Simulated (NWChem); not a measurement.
Molecule: C₂H₇NSi; SMILES C/N=C\[SiH3]

```xyz
11

C     -0.7693    -1.7162     0.0945
N      0.6170    -1.3273     0.1627
C      0.9396    -0.0891     0.0852
Si    -0.2033     1.4506    -0.1226
H     -1.5013    -0.8778    -0.0266
H     -0.9065    -2.4255    -0.7497
H     -1.0336    -2.2819     1.0135
H      2.0306     0.1293     0.1460
H     -0.9950     1.3947    -1.4028
H     -1.1701     1.5923     1.0237
H      0.6869     2.6610    -0.1570
```
Atoms are numbered in this order, from 1.

All runs: NWChem. Structure relaxed at the PBE-D3(BJ)/def2-SVP level. Level: M06-2X/def2-SVP with SMD (1 M gas to 1 M solution), gas-phase geometry. Reactions with the solvent are ignored.

For solvent water:

```yaml
solvation free energy (kcal/mol): -1.6
cavity-dispersion-structure term (kcal/mol): 1.9
```

Task: Estimate the same quantities for solvent 2-propanol.

Result: 
- solvation free energy (kcal/mol): -2.8
- cavity-dispersion-structure term (kcal/mol): 0.6
